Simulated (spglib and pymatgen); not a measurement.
**Sm₄(GeS₄)₃ in R3c**

Space group R3c, hexagonal axes (No. 161); a = 19.3079 Å, b = 19.3079 Å, c = 7.9031 Å, α = 90.00°, β = 90.00°, γ = 120.00°

| atom | site | symmetry | x | y | z |
|---|---|---|---|---|---|
| Sm | 6a | 3. | 0.0000 | 0.0000 | 0.4953 |
| Sm | 18b | 1 | 0.4324 | 0.1052 | 0.0430 |
| Ge | 18b | 1 | 0.1989 | 0.0122 | 0.1575 |
| S | 18b | 1 | 0.2271 | 0.3788 | 0.1586 |
| S | 18b | 1 | 0.1231 | 0.0638 | 0.2449 |
| S | 18b | 1 | 0.1140 | 0.2023 | 0.4993 |
| S | 18b | 1 | 0.0632 | 0.3929 | 0.0260 |

Task: Do the factor-group analysis of the Γ-point phonons.

Result: Point group 3m, 38 atoms in the primitive cell, 114 modes. Γ = 19A1 + 19A2 + 38E. Acoustic: A1 + E. IR active: 18A1 + 37E. Raman active: 18A1 + 37E. Silent: 19A2. (Labels as in phonopy's character tables, standard setting.)

Structure: Materials Project mp-1195802, relaxed with DFT. Worked out with spglib and pymatgen to 0.01 Å.
